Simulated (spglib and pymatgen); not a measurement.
## CuS in Cmcm

```cif
data_Cu12S12
_chemical_formula_sum 'Cu12 S12'
_space_group_name_H-M_alt 'Cmcm'
_space_group_IT_number 63
_space_group_name_Hall '-C 2c 2'
_cell_length_a 3.75413
_cell_length_b 6.55113
_cell_length_c 16.29291
_cell_angle_alpha 90.000
_cell_angle_beta 90.000
_cell_angle_gamma 90.000
loop_
_atom_site_label
_atom_site_type_symbol
_atom_site_symmetry_multiplicity
_atom_site_Wyckoff_symbol
_atom_site_fract_x
_atom_site_fract_y
_atom_site_fract_z
_atom_site_occupancy
Cu1 Cu 8 f 0.00000 0.33797 0.10662 1
Cu2 Cu 4 c 0.00000 0.63603 0.25000 1
S1 S 8 f 0.00000 0.00415 0.06423 1
S2 S 4 c 0.00000 0.30478 0.25000 1
```

**Question.** Describe the stacking of atomic layers parallel to (011) and the surface mesh of an ideal cut.

**Answer.** Surface mesh 3.754 Å × 17.561 Å, angle 90.0°, area 65.92 Å². The stacking repeats (up to a lateral shift) every 3.039 Å. Layers (atoms within 0.1 Å grouped), per mesh:

```tsv
layer	height (Å)	atoms	gap to next (Å)
1	0.00	Cu	0.23
2	0.23	Cu	0.71
3	0.94	Cu	0.33
4	1.27	S3 Cu	0.73
5	2.00	S3 Cu	0.33
6	2.33	Cu	0.71
```

The structure is the DFT-relaxed one (GGA, GGA+U or r2SCAN) of Materials Project entry mp-555599. By spglib and pymatgen, symprec 0.01 Å.
